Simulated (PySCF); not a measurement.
Gas-phase reaction: 5 CH3GeH3 + C6H6 + 3 C3H8 = 5 Ge(CH3)4

Energies from PySCF, thermal terms from the rigid-rotor harmonic-oscillator model, ideal gas at 1 bar. † marks an energy on the PBE0/def2-TZVP geometry and frequencies; other levels use their own. MP2 and CCSD(T) freeze the core. 6-31G* has spherical d functions here. All species are closed-shell singlets. B3LYP is the form with VWN-RPA correlation. Ge: all electrons, no relativistic terms. MP2 isn't extrapolated to the basis-set limit; its ΔH°(298 K) is -398.7 kJ in def2-SVP and -592.3 kJ in def2-TZVPP. CCSD(T) isn't extrapolated to the basis-set limit. The harmonic model lacks anharmonicity and excited electronic states, which grow with temperature; levels with a mode under 35 cm⁻¹ are left out. Internal rotation in CH3GeH3, C3H8, Ge(CH3)4 is treated as a harmonic vibration of one conformer, which makes the entropy rough.

ΔH° and ΔS° at 298 K: B3LYP/6-31G* -330 kJ, -524 J/K; BLYP/def2-TZVP† -346 kJ, -531 J/K; CCSD(T)/def2-SVP† -347 kJ, -531 J/K; HF/6-31G* -291 kJ, -548 J/K; HF/def2-TZVP† -341 kJ, -531 J/K; MP2/def2-SVP† -399 kJ, -531 J/K.

Task: With the heat capacities included, give log10 K (1 bar) at 600, 1200, 1400, 1600, 2500 K from B3LYP/6-31G*, BLYP/def2-TZVP†, CCSD(T)/def2-SVP†, HF/6-31G*, HF/def2-TZVP†, MP2/def2-SVP†.

Result: 
```json
[
 {"T (K)": "600", "B3LYP/6-31G*": "2.4", "BLYP/def2-TZVP†": "3.5", "CCSD(T)/def2-SVP†": "3.6", "HF/6-31G*": "-2.2", "HF/def2-TZVP†": "3.0", "MP2/def2-SVP†": "8.1"},
 {"T (K)": "1200", "B3LYP/6-31G*": "-10.1", "BLYP/def2-TZVP†": "-9.6", "CCSD(T)/def2-SVP†": "-9.6", "HF/6-31G*": "-12.9", "HF/def2-TZVP†": "-9.9", "MP2/def2-SVP†": "-7.3"},
 {"T (K)": "1400", "B3LYP/6-31G*": "-11.8", "BLYP/def2-TZVP†": "-11.4", "CCSD(T)/def2-SVP†": "-11.3", "HF/6-31G*": "-14.3", "HF/def2-TZVP†": "-11.6", "MP2/def2-SVP†": "-9.4"},
 {"T (K)": "1600", "B3LYP/6-31G*": "-13.0", "BLYP/def2-TZVP†": "-12.6", "CCSD(T)/def2-SVP†": "-12.6", "HF/6-31G*": "-15.3", "HF/def2-TZVP†": "-12.8", "MP2/def2-SVP†": "-10.9"},
 {"T (K)": "2500", "B3LYP/6-31G*": "-15.7", "BLYP/def2-TZVP†": "-15.5", "CCSD(T)/def2-SVP†": "-15.5", "HF/6-31G*": "-17.6", "HF/def2-TZVP†": "-15.6", "MP2/def2-SVP†": "-14.4"}
]
```
